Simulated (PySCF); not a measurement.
Gas-phase reaction: 2 Si(CH₃)₄ + HCOOH = 2 H₃SiOH + 3 C₃H₆ (propylene)

Computed with PySCF and rigid-rotor harmonic-oscillator thermochemistry at 1 bar. † marks an energy on the PBE0/def2-TZVP geometry and frequencies; other levels use their own. CCSD(T) freezes the core. 6-31G* has spherical d functions here. All species are closed-shell singlets. B3LYP is the form with VWN-RPA correlation. H₃SiOH: computed as isolated molecules; such fragments, hydroxides, amides, oligomers or adducts are transient or little studied in the gas. CCSD(T) isn't extrapolated to the basis-set limit. The harmonic model lacks anharmonicity and excited electronic states, which grow with temperature; levels with a mode under 35 cm⁻¹ are left out. Internal rotation in Si(CH₃)₄, HCOOH, H₃SiOH, C₃H₆ (propylene) is treated as a harmonic vibration of one conformer, which makes the entropy rough.

ΔH° and ΔS° at 298 K: B3LYP/6-31G* 308 kJ, 343 J/K; B3LYP/def2-TZVP† 256 kJ, 347 J/K; BLYP/def2-TZVP† 233 kJ, 347 J/K; CCSD(T)/def2-SVP† 295 kJ, 347 J/K; HF/6-31G* 269 kJ, 352 J/K.

Problem. With the heat capacities included, give log10 K (1 bar) at 500, 600, 800, 1600, 2000 K from B3LYP/6-31G*, B3LYP/def2-TZVP†, BLYP/def2-TZVP†, CCSD(T)/def2-SVP†, HF/6-31G*.

Solution. 
```csv
T (K),B3LYP/6-31G*,B3LYP/def2-TZVP†,BLYP/def2-TZVP†,CCSD(T)/def2-SVP†,HF/6-31G*
500,-14.4,-8.8,-6.4,-12.9,-9.9
600,-9.2,-4.5,-2.5,-7.9,-5.4
800,-2.7,0.8,2.3,-1.7,0.2
1600,6.7,8.5,9.2,7.2,8.3
2000,8.4,9.9,10.5,8.8,9.8
```
